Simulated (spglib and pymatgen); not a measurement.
Na2CaV4O12 in P4/nbm

Space group P4/nbm, origin choice 1 (No. 125); a = b = 10.551 Å, c = 5.060 Å, α = β = γ = 90.00°

| atom | site | symmetry | x | y | z |
|---|---|---|---|---|---|
| Na | 4f | ..2/m | 0.2500 | 0.2500 | 0.5000 |
| Ca | 2b | 422 | 0.5000 | 0.5000 | 0.5000 |
| V | 8k | .2. | 0.0000 | 0.2767 | 0.0000 |
| O | 16n | 1 | 0.1894 | 0.0653 | 0.2425 |
| O | 8m | ..m | 0.1217 | 0.3783 | 0.1460 |

Q: Generate every atomic position in the conventional cell.

A: 38 atoms, in fractional coordinates:

| atom | x | y | z |
|---|---|---|---|
| Na | 0.2500 | 0.2500 | 0.5000 |
| Na | 0.2500 | 0.7500 | 0.5000 |
| Na | 0.7500 | 0.2500 | 0.5000 |
| Na | 0.7500 | 0.7500 | 0.5000 |
| Ca | 0.0000 | 0.0000 | 0.5000 |
| Ca | 0.5000 | 0.5000 | 0.5000 |
| V | 0.0000 | 0.2767 | 0.0000 |
| V | 0.0000 | 0.7233 | 0.0000 |
| V | 0.2233 | 0.5000 | 0.0000 |
| V | 0.2767 | 0.0000 | 0.0000 |
| V | 0.5000 | 0.2233 | 0.0000 |
| V | 0.5000 | 0.7767 | 0.0000 |
| V | 0.7233 | 0.0000 | 0.0000 |
| V | 0.7767 | 0.5000 | 0.0000 |
| O | 0.0653 | 0.1894 | 0.7575 |
| O | 0.0653 | 0.8106 | 0.2425 |
| O | 0.1894 | 0.0653 | 0.2425 |
| O | 0.1894 | 0.9347 | 0.7575 |
| O | 0.3106 | 0.4347 | 0.7575 |
| O | 0.3106 | 0.5653 | 0.2425 |
| O | 0.4347 | 0.3106 | 0.2425 |
| O | 0.4347 | 0.6894 | 0.7575 |
| O | 0.5653 | 0.3106 | 0.7575 |
| O | 0.5653 | 0.6894 | 0.2425 |
| O | 0.6894 | 0.4347 | 0.2425 |
| O | 0.6894 | 0.5653 | 0.7575 |
| O | 0.8106 | 0.0653 | 0.7575 |
| O | 0.8106 | 0.9347 | 0.2425 |
| O | 0.9347 | 0.1894 | 0.2425 |
| O | 0.9347 | 0.8106 | 0.7575 |
| O | 0.1217 | 0.3783 | 0.1460 |
| O | 0.1217 | 0.6217 | 0.8540 |
| O | 0.3783 | 0.1217 | 0.8540 |
| O | 0.3783 | 0.8783 | 0.1460 |
| O | 0.6217 | 0.1217 | 0.1460 |
| O | 0.6217 | 0.8783 | 0.8540 |
| O | 0.8783 | 0.3783 | 0.8540 |
| O | 0.8783 | 0.6217 | 0.1460 |

Structure: Materials Project mp-17968, relaxed with DFT. By spglib and pymatgen, symprec 0.01 Å.
